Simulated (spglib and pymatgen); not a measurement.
## TaS₂ in R-3m

Space group R-3m, hexagonal axes (No. 166); a = 3.382 Å, b = 3.382 Å, c = 37.907 Å, α = 90.00°, β = 90.00°, γ = 120.00°

| atom | site | symmetry | x | y | z |
|---|---|---|---|---|---|
| Ta | 6c | 3m | 0.0000 | 0.0000 | 0.0829 |
| S | 6c | 3m | 0.0000 | 0.0000 | 0.2105 |
| S | 6c | 3m | 0.0000 | 0.0000 | 0.3763 |

Task: Decompose the zone-centre vibrations into irreducible representations and say which are IR or Raman active.

Result: Point group -3m, 6 atoms in the primitive cell, 18 modes. Γ = 3A1g + 3Eg + 3A2u + 3Eu. Acoustic: A2u + Eu. IR active: 2A2u + 2Eu. Raman active: 3A1g + 3Eg. Silent: none. (Labels as in phonopy's character tables, standard setting.)

Task: Can this crystal be polar, piezoelectric or chiral, and how many independent tensor components has it?

Result: 
- Point group = -3m
- Centre of inversion = yes
- Chiral (Sohncke) group = no
- Spontaneous polarisation = forbidden
- Dielectric tensor = 2 independent; non-zero ε11, ε22, ε33
- Piezoelectric tensor = all zero
- Elastic tensor = 6 independent; non-zero C11, C12, C13, C14, C22, C23, C24, C33, C44, C55, C56, C66

(Cartesian frame: a along x, b in the xy plane; Voigt indices.)

Coordinates from mp-755523 of the Materials Project (computed, not measured). Analysis: spglib and pymatgen, 0.01 Å.
